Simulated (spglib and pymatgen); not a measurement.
Simulated powder pattern, Fe Kα, λ = 1.93735 Å (kinematic, ideal powder, no thermal factors, no anomalous dispersion; the 14 strongest lines at most, above 1 %, up to 2θ = 90°):

```tsv
2θ (°)	I/Imax (%)
33.30	12
36.50	33
39.08	41
42.27	68
42.67	100
44.57	20
63.11	18
65.99	29
69.93	11
70.80	17
71.06	15
83.14	10
84.48	11
87.89	21
```

Problem. To which candidate does the pattern belong?
A) Nd5Ge3C, P6₃/mcm (No. 193), a = b = 8.8488 Å, c = 6.7614 Å, α = β = 90.00°, γ = 120.00°
B) Nd2WC2, P4₂/mnm (No. 136), a = b = 5.8163 Å, c = 10.3936 Å, α = β = γ = 90.00°
C) Nd2Co3Ge5, C2/c (No. 15), a = 11.3011 Å, b = 11.9251 Å, c = 5.8501 Å, α = γ = 90.00°, β = 120.04°
D) Nd5Si3C, P6₃/mcm (No. 193), a = b = 8.7778 Å, c = 6.7267 Å, α = β = 90.00°, γ = 120.00°

Solution. A, Nd5Ge3C, P6₃/mcm (No. 193), a = b = 8.8488 Å, c = 6.7614 Å, α = β = 90.00°, γ = 120.00°

Other candidates: Nd2Co3Ge5, DFT-relaxed, Materials Project mp-1186251; Nd5Si3C, DFT-relaxed, Materials Project mp-1189002; Nd2WC2, DFT-relaxed, Materials Project mp-569275.

Structure: Materials Project mp-1188470, relaxed with DFT. Worked out with spglib and pymatgen to 0.01 Å.
